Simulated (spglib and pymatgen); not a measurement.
Space group Cmcm (No. 63); a = 4.0092 Å, b = 17.5727 Å, c = 3.9544 Å, α = β = γ = 90.00°

```
atom  site  symmetry       x       y       z
----  ----  --------  ------  ------  ------
Sm      4c       m2m  0.0000  0.1006  0.2500
Mn      4c       m2m  0.0000  0.2501  0.7500
Si      4c       m2m  0.0000  0.3251  0.2500
Si      4c       m2m  0.0000  0.4641  0.2500
```

In the conventional cell, repeated periodically, the Sm atom at (0.0000, 0.1006, 0.2500) of the first cell is replaced by Sc; no atom relaxes.

### Question
Which space group has the crystal after this change?

### Answer
Orthorhombic, point group mm2 (order 4, from 8), Pearson symbol oP16. Sites in one of the equivalent settings:

Space group Pmm2 (No. 25); a = 3.9544 Å, b = 4.0092 Å, c = 17.5727 Å, α = β = γ = 90.00°

```csv
atom,site,symmetry,x,y,z
Sc,1a,mm2,0.0000,0.0000,0.1006
Sm,1d,mm2,0.5000,0.5000,0.3994
Mn,1b,mm2,0.0000,0.5000,0.2499
Mn,1c,mm2,0.5000,0.0000,0.2501
Si,1a,mm2,0.0000,0.0000,0.3251
Si,1d,mm2,0.5000,0.5000,0.1749
Si,1a,mm2,0.0000,0.0000,0.4641
Si,1d,mm2,0.5000,0.5000,0.0359
Sm,1b,mm2,0.0000,0.5000,0.6006
Sm,1c,mm2,0.5000,0.0000,0.8994
Mn,1a,mm2,0.0000,0.0000,0.7499
Mn,1d,mm2,0.5000,0.5000,0.7501
Si,1b,mm2,0.0000,0.5000,0.8251
Si,1c,mm2,0.5000,0.0000,0.6749
Si,1b,mm2,0.0000,0.5000,0.9641
Si,1c,mm2,0.5000,0.0000,0.5359
```

Structure: Materials Project mp-1078797, relaxed with DFT. Analysis: spglib and pymatgen, 0.01 Å.
